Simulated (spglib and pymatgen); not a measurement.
Space group Cmce (No. 64); a = 14.2906 Å, b = 6.4348 Å, c = 6.4345 Å, α = 90.00°, β = 90.00°, γ = 90.00°

```
atom  site  symmetry       x       y       z
----  ----  --------  ------  ------  ------
Cs      8d       2..  0.3566  0.0000  0.0000
Ag      4a     2/m..  0.0000  0.0000  0.0000
F       8d       2..  0.1494  0.0000  0.0000
F       8f       m..  0.0000  0.2325  0.2307
```

The cell is strained by -2 % along [110]; perpendicular directions and fractional coordinates are kept.

**Question.** Give the symmetry of the changed crystal and its independent sites.

**Answer.** Monoclinic, point group 2/m (order 4, from 8), Pearson symbol mP14. (No energy is implied.) Sites in one of the equivalent settings:

Space group P2₁/c (No. 14); a = 7.680 Å, b = 6.434 Å, c = 6.413 Å, α = γ = 90.00°, β = 113.81°

| atom | site | symmetry | x | y | z |
|---|---|---|---|---|---|
| Cs | 4e | 1 | 0.2867 | 0.0000 | 0.6434 |
| Ag | 2a | -1 | 0.0000 | 0.0000 | 0.0000 |
| F | 4e | 1 | 0.2987 | 0.0000 | 0.1494 |
| F | 4e | 1 | 0.0000 | 0.2307 | 0.2325 |

Structure: Materials Project mp-510565, relaxed with DFT. Worked out with spglib and pymatgen to 0.01 Å.
